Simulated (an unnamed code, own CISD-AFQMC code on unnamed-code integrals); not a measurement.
CH2O, SMILES `[CH]O` (H–C–O–H torsion 0°) (charge 0, multiplicity 1).

Cartesian coordinates (Å):
```xyz
4

C      0.6196     0.5524    -0.0083
O     -0.6723     0.4216     0.0073
H      1.0596    -0.4802    -0.0120
H     -1.0069    -0.4937     0.0131
```
Charge 0, multiplicity 1.

Frozen-core correlation energies in cc-pVTZ at a geometry from PBE0-D3(BJ)/def2-TZVP, on an HF energy of -113.82744 Ha (<S^2> = 0.00, restricted and unstable towards unrestricted orbitals). Wave-function levels are from the unnamed code, the walk from an own CISD-AFQMC code on the unnamed code integrals (time step 0.005/Ha, trial state from CCSD amplitudes, largest double 0.07).

```csv
level,correlation energy (mHa)
MP2,-382.9
CCSD,-400.7
CCSD(T),-416.4
```

What correlation energy does phaseless AFQMC give, and where does it lie among these levels?

-417.2 ± 0.4 mHa (one standard error). AFQMC minus each level: MP2 -34.3 mHa, CCSD -16.4 mHa, CCSD(T) -0.8 mHa.
